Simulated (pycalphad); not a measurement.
Computed with pycalphad from the COST 507 light-alloy database (1999), at 1 atm. These are 1990s assessments: newer ones move some temperatures and phases. Phase fractions are per mole of atoms.

Q: Give the equilibrium state of Al-0.9948Zn-13.15Sn (wt.%) at 107 °C.

A: FCC_A1, fraction 0.966, with 1.1 Zn, <0.01 Sn wt.%; BCT_A5, fraction 0.034, with 0.05 Zn, 99.92 Sn wt.%.

Q: Give the equilibrium state of Al-0.9948Zn-13.15Sn (wt.%) at 427 °C.

A: 
```
T = 700.00 K, P = 101325 Pa, N = 1 mol of atoms
G = -25706 J/mol, H = 11306 J/mol, S = 52.87 J/(mol K)  (SER reference)
chemical potentials (J/mol): Al -24900, Zn -54104, Sn -44947
phase             fraction      x(Al)      x(Zn)      x(Sn)
FCC_A1              0.9609     0.9951     0.0042   0.000675
LIQUID              0.0391     0.1467     0.0133     0.8400
```

FCC_A1 is fcc; BCT_A5 is bct (Sn).
